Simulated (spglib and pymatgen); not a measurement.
HfNi2 structure problem

```
HfNi2
1.0
    0.00000     3.42614     3.42614
    3.42614     0.00000     3.42614
    3.42614     3.42614     0.00000
Hf Ni
2 4
Direct
  0.00000   0.00000   0.00000
  0.25000   0.25000   0.25000
  0.62500   0.62500   0.62500
  0.12500   0.62500   0.62500
  0.62500   0.62500   0.12500
  0.62500   0.12500   0.62500
```

Task: Give the reciprocal lattice vectors (with 2π) and the volume of the Brillouin zone.

Result: rows in 1/Å:
```
-0.9169   0.9169   0.9169
 0.9169  -0.9169   0.9169
 0.9169   0.9169  -0.9169
```

Zone volume 3.084 Å⁻³.

Task: How many irreducible k-points remain of a Γ-centred 6×6×6 mesh, with time reversal?

Result: 16 of 216.

Coordinates from mp-30708 of the Materials Project (computed, not measured). By spglib and pymatgen, symprec 0.01 Å.
